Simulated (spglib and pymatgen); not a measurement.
K2WO4 in C2/m

```cif
data_K8O16W4
_chemical_formula_sum 'K8 W4 O16'
_space_group_name_H-M_alt 'C2/m'
_space_group_IT_number 12
_space_group_name_Hall '-C 2y'
_cell_length_a 12.37956
_cell_length_b 6.10051
_cell_length_c 7.53814
_cell_angle_alpha 90.000
_cell_angle_beta 115.764
_cell_angle_gamma 90.000
loop_
_atom_site_label
_atom_site_type_symbol
_atom_site_symmetry_multiplicity
_atom_site_Wyckoff_symbol
_atom_site_fract_x
_atom_site_fract_y
_atom_site_fract_z
_atom_site_occupancy
K1 K 4 i 0.00751 0.50000 0.23293 1
K2 K 4 i 0.15540 0.00000 0.74878 1
W1 W 4 i 0.17581 0.00000 0.22760 1
O1 O 8 j 0.14240 0.23913 0.07549 1
O2 O 4 i 0.08707 0.00000 0.36252 1
O3 O 4 i 0.33368 0.00000 0.38629 1
```

Task: Decompose the zone-centre vibrations into irreducible representations and say which are IR or Raman active.

Result: Point group 2/m, 14 atoms in the primitive cell, 42 modes. Γ = 13Ag + 8Bg + 8Au + 13Bu. Acoustic: Au + 2Bu. IR active: 7Au + 11Bu. Raman active: 13Ag + 8Bg. Silent: none. (Labels as in phonopy's character tables, standard setting.)

The structure is the DFT-relaxed one (GGA, GGA+U or r2SCAN) of Materials Project entry mp-18780. (spglib and pymatgen; tolerance 0.01 Å.)
